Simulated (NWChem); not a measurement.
System: CH6FNOSi; SMILES O(C)[SiH](N)F

```xyz
11

Si    -0.0451     0.4865    -0.3477
N      0.8824     1.7769     0.2651
F     -1.5538     0.3825     0.2357
O      0.7296    -0.8917     0.1092
C      0.1333    -2.1825     0.0803
H     -0.1982     0.6592    -1.8094
H      0.7735     2.7197    -0.0840
H      1.2644     1.7531     1.2017
H      0.8290    -2.8844     0.5490
H     -0.0502    -2.5118    -0.9514
H     -0.8150    -2.2008     0.6305
```
Atoms are numbered in this order, from 1.

All runs: NWChem. Medium grid unless said otherwise, to which SCAN and Minnesota functionals are sensitive. Structure relaxed at the B3LYP/6-31G* (spherical d) level. Hybrids' shares of exact exchange are those that their runs print; pure functionals count as 0. The functionals differ in more than this share.

```
row                     share of exact exchange  highest occupied level (eV)
----------------------  -----------------------  ---------------------------
PBE/def2-TZVP                              0.00                        -6.40
r2SCAN/def2-TZVP                           0.00                        -6.72
TPSSh/def2-TZVP                            0.10                        -7.06
B3LYP/def2-TZVP                            0.20                     withheld
M06-2X/def2-TZVP                           0.54                        -9.43
Hartree-Fock/def2-TZVP                     1.00                       -11.62
```

**Question.** Fit a straight line of the last column on the one before it, predict the withheld value, and compare with the run.

**Answer.** 
1. Means of the 5 shown rows: x = 0.328, y = -8.246. Slope Σ(x − x̄)(y − ȳ)/Σ(x − x̄)² = -3.895/0.7637 = -5.100; intercept -6.573.
2. The shown rows scatter about the line by 0.114 (root mean square); the largest residual is +0.17, at PBE/def2-TZVP.
3. At x = 0.20 (B3LYP/def2-TZVP; inside the shown range) the line gives -7.59.
4. The run gives -7.64, -0.05 from the line, 0.4 times the scatter.
